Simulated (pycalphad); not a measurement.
All values are pycalphad results on the COST 507 light-alloy database (1999) (1 atm), not direct measurements. No gas phase is included, though pure Ti would boil below 3577 °C. The database dates from 1999; later assessments differ in places, in temperatures and in the compounds included. Kinetics are ignored, which matters at the lower temperatures.

Molar enthalpy of W-1.35Ti (at.%) in equilibrium (SER reference):

```csv
T (°C),H (kJ/mol),phases
3577,177.64,liquid
3477,172.25,liquid
3377,128.43,bcc + liquid
3277,109.36,bcc
3177,104.38,bcc
2977,94.95,bcc
2777,86.15,bcc
2577,77.91,bcc
2377,70.16,bcc
2177,62.83,bcc
1977,55.88,bcc
1777,49.26,bcc
1577,42.91,bcc
1377,36.80,bcc
1177,30.90,bcc
977,25.18,bcc
777,19.61,bcc
577,14.18,bcc
377,8.90,bcc
```

Cooling from 3477 °C to 3277 °C, across the freezing range, releases 62.9 kJ/mol, or 346 J/g. The slope is 54 J/(mol K) in the liquid and 50 J/(mol K) just below the solidus, where it includes any heat of precipitation. Liquidus 3401 °C, solidus 3344 °C. Changes were sought between steps of 100 K, so a narrower field can be missed.
